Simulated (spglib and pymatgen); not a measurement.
Space group P4/mmm (No. 123); a = 3.5440 Å, b = 3.5440 Å, c = 10.5908 Å, α = 90.00°, β = 90.00°, γ = 90.00°

| atom | site | symmetry | x | y | z |
|---|---|---|---|---|---|
| Mn | 1a | 4/mmm | 0.0000 | 0.0000 | 0.0000 |
| Ga | 2g | 4mm | 0.0000 | 0.0000 | 0.3338 |
| Ni | 1c | 4/mmm | 0.5000 | 0.5000 | 0.0000 |
| Ni | 2h | 4mm | 0.5000 | 0.5000 | 0.3338 |
| Ni | 4i | 2mm. | 0.0000 | 0.5000 | 0.1671 |
| Ni | 2e | mmm. | 0.0000 | 0.5000 | 0.5000 |

Generate every atomic position in the conventional cell.

12 atoms, in fractional coordinates:

| atom | x | y | z |
|---|---|---|---|
| Mn | 0.0000 | 0.0000 | 0.0000 |
| Ga | 0.0000 | 0.0000 | 0.3338 |
| Ga | 0.0000 | 0.0000 | 0.6662 |
| Ni | 0.5000 | 0.5000 | 0.0000 |
| Ni | 0.5000 | 0.5000 | 0.3338 |
| Ni | 0.5000 | 0.5000 | 0.6662 |
| Ni | 0.0000 | 0.5000 | 0.1671 |
| Ni | 0.0000 | 0.5000 | 0.8329 |
| Ni | 0.5000 | 0.0000 | 0.1671 |
| Ni | 0.5000 | 0.0000 | 0.8329 |
| Ni | 0.0000 | 0.5000 | 0.5000 |
| Ni | 0.5000 | 0.0000 | 0.5000 |

Coordinates from mp-1222110 of the Materials Project (computed, not measured). Worked out with spglib and pymatgen to 0.01 Å.
